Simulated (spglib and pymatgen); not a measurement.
**VSO5: a form to analyse**

```cif
data_O10S2V2
_chemical_formula_sum 'V2 S2 O10'
_space_group_name_H-M_alt 'P4/n :1'
_space_group_IT_number 85
_space_group_name_Hall 'P 4ab -1ab'
_cell_length_a 6.25655
_cell_length_b 6.25655
_cell_length_c 3.96704
_cell_angle_alpha 90.000
_cell_angle_beta 90.000
_cell_angle_gamma 90.000
loop_
_space_group_symop_operation_xyz
  'x, y, z'
  '-y+1/2, x+1/2, z'
  '-x, -y, z'
  'y+1/2, -x+1/2, z'
  '-x+1/2, -y+1/2, -z'
  'y, -x, -z'
  'x+1/2, y+1/2, -z'
  '-y, x, -z'
loop_
_atom_site_label
_atom_site_type_symbol
_atom_site_symmetry_multiplicity
_atom_site_Wyckoff_symbol
_atom_site_fract_x
_atom_site_fract_y
_atom_site_fract_z
_atom_site_occupancy
V1 V 2 c 0.00000 0.50000 0.37481 1
S1 S 2 b 0.50000 0.50000 0.50000 1
O1 O 8 g 0.18769 0.03311 0.71540 1
O2 O 2 c 0.50000 0.00000 0.21752 1
```

### Question
Compute the powder pattern for Cu Kα radiation (λ = 1.54184 Å).

### Answer
Simulated powder pattern, Cu Kα, λ = 1.54184 Å (kinematic, ideal powder, no thermal factors, no anomalous dispersion; the 30 strongest lines at most, above 1 %, up to 2θ = 90°):

```
2θ (°)  I/Imax (%)          hkl
------  ----------  -----------
22.41           53        (001)
26.61           31        (101)
28.53          100        (200)
36.58           37        (201)
39.41          6.1  (211)+(121)
40.79          9.9        (220)
45.87           13  (130)+(310)
47.04           12        (221)
48.12           15        (102)
49.37           17        (301)
50.42          2.1        (112)
56.90          8.0  (122)+(212)
58.01          3.5  (321)+(231)
59.06           12        (400)
62.94          4.1        (222)
63.04          3.9        (330)
63.98          6.8        (401)
64.88          7.7        (302)
66.78          9.5  (132)+(312)
66.88          9.3  (420)+(240)
71.51          7.9  (421)+(241)
72.35          6.4  (322)+(232)
74.96          2.1        (113)
79.53          3.9  (142)+(412)
80.30          6.3  (213)+(123)
80.48          2.8  (431)+(341)
81.30          4.4        (332)
84.80          1.9  (242)+(422)
88.38          2.6        (440)
89.05          5.7  (133)+(313)
```

Structure: Materials Project mp-19277, relaxed with DFT. By spglib and pymatgen, symprec 0.01 Å.
